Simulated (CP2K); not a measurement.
Worked example: self-consistent single point of RbBr (Fm-3m, 2 atoms in the cell) in CP2K.

Computed with CP2K with PBEsol, GPW, DZVP-MOLOPT-SR-GTH basis, GTH-PBE potentials (GTH_POTENTIALS).

```
RbBr
1.0
    4.87197     0.00000     0.00000
    2.43598     4.21925     0.00000
    2.43598     1.40641     3.97794
Rb Br
1 1
Direct
  0.00000   0.00000   0.00000
  0.50000   0.50000   0.50000
```

Reference input (self-consistent single point, DFT PBE, GPW, DZVP-MOLOPT-SR-GTH basis, GTH-PBE potentials (GTH_POTENTIALS)): CUTOFF = 500 Ry; REL_CUTOFF = 50 Ry; SMEAR/METHOD = FERMI_DIRAC; ELECTRONIC_TEMPERATURE = 232.09 K; KPOINTS/SCHEME = MONKHORST-PACK 8 8 8; GAMMA_CENTERED = T; XC_FUNCTIONAL = PBE; Rb/BASIS_SET = DZVP-MOLOPT-SR-GTH; Rb/POTENTIAL = GTH-PBE-q9; Br/BASIS_SET = DZVP-MOLOPT-SR-GTH; Br/POTENTIAL = GTH-PBE-q7; METHOD = GPW. This run's input differs from it in these lines:

```diff
@@ -44,3 +44,6 @@
     &XC
-      &XC_FUNCTIONAL PBE
+      &XC_FUNCTIONAL
+        &PBE
+          PARAMETRIZATION PBESOL
+        &END PBE
       &END XC_FUNCTIONAL
```

Output (repeated stretches shortened):

```
 SCF WAVEFUNCTION OPTIMIZATION

  Step     Update method      Time    Convergence         Total energy    Change
     1 NoMix/Diag. 0.40E+00      -     0.93483712       -37.5350470568 -3.75E+01
     2 Broy./Diag. 0.40E+00      -     0.02563980       -37.3021802015  2.33E-01
     3 Broy./Diag. 0.40E+00      -     0.09413795       -37.4213945645 -1.19E-01
     4 Broy./Diag. 0.40E+00      -     0.00646369       -37.5757508866 -1.54E-01
     5 Broy./Diag. 0.40E+00      -     0.00646408       -37.5620924099  1.37E-02
     6 Broy./Diag. 0.40E+00      -     0.00196471       -37.5565102215  5.58E-03
   [... 4 lines left out ...]
    11 Broy./Diag. 0.40E+00      -     0.00002857       -37.5498398613  7.03E-05
    12 Broy./Diag. 0.40E+00      -     0.00000583       -37.5498056348  3.42E-05
    13 Broy./Diag. 0.40E+00      -     0.00000297       -37.5497953723  1.03E-05
    14 Broy./Diag. 0.40E+00      -     0.00000019       -37.5497957124 -3.40E-07
  *** SCF run converged in    14 steps ***

  Overlap energy of the core charge distribution:               0.00000000000000
  Self energy of the core charge distribution:                -74.27728578503218
  Core Hamiltonian energy:                                     16.52865883507848
  Hartree energy:                                              26.49886426362042
  Exchange-correlation energy:                                 -6.30003302607222
  Electronic entropic energy:                                  -0.00000000000000
  Fermi energy:                                                 0.08097723929813

  Total energy:                                               -37.54979571240551
  Total energy (extrapolated to T->0):                        -37.54979571240551

   [... lines left out ...]

 STRESS| Analytical stress tensor [bar]
 STRESS|                        x                   y                   z
 STRESS|      x        4.99208777012E+02   7.65674001034E-02   5.41412727329E-02
 STRESS|      y        7.65674001034E-02   4.99170596408E+02   9.81137897854E-02
 STRESS|      z        5.41412727329E-02   9.81137897854E-02   4.99161700776E+02
 STRESS| 1/3 Trace                                             4.99180358065E+02
```

The run converged in 14 iterations. Against the reference run the pressure goes from 0.97 to 0.05 GPa and the gap on the mesh goes from 4.356 to 4.181 eV.

The starting cell has typed, rounded lattice constants, without a prior relaxation at this level. Values carry the incompleteness of an atom-centred basis. The potentials were made for another functional than the one used.
